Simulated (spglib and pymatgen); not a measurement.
A powder of Nd2SO2 is trigonal.

Simulated powder pattern, Cu Kα, λ = 1.54184 Å (kinematic, ideal powder, no thermal factors, no anomalous dispersion; the 18 strongest lines at most, above 1 %, up to 2θ = 90°):

| 2θ (°) | I/Imax (%) |
|---|---|
| 25.92 | 20 |
| 26.10 | 22 |
| 29.09 | 100 |
| 37.12 | 31 |
| 39.60 | 6.1 |
| 45.72 | 32 |
| 47.94 | 25 |
| 53.41 | 19 |
| 55.11 | 17 |
| 60.30 | 7.3 |
| 60.57 | 7.4 |
| 62.05 | 9.1 |
| 68.41 | 8.2 |
| 73.13 | 5.8 |
| 74.33 | 14 |
| 74.82 | 5.4 |
| 78.83 | 6.9 |
| 86.21 | 9.0 |

### Question
What lattice and cell parameters give these lines?

### Answer
Centring P, a = 3.969 Å, b = 3.969 Å, c = 6.828 Å, α = 90.00°, β = 90.00°, γ = 120.00°. Lines: 25.92° (1 0 -1 0), 26.10° (0002), 29.09° (0 1 -1 1)+(1 0 -1 1), 37.12° (1 0 -1 2)+(0 1 -1 2), 39.60° (0003), 45.72° (1 1 -2 0), 47.94° (0 1 -1 3)+(1 0 -1 3), 53.41° (1 1 -2 2), 55.11° (2 0 -2 1)+(0 2 -2 1), 60.30° (0 2 -2 2)+(2 0 -2 2), 60.57° (1 0 -1 4)+(0 1 -1 4), 62.05° (1 1 -2 3), 68.41° (2 0 -2 3)+(0 2 -2 3), 73.13° (1 1 -2 4), 74.33° (1 2 -3 1)+(2 1 -3 1), 74.82° (0 1 -1 5)+(1 0 -1 5), 78.83° (2 1 -3 2)+(1 2 -3 2), 86.21° (1 2 -3 3)+(2 1 -3 3). The structure behind the pattern has space group P-3m1 (No. 164); the lines alone need not fix it.

Coordinates from mp-3211 of the Materials Project (computed, not measured). Analysis: spglib and pymatgen, 0.01 Å.
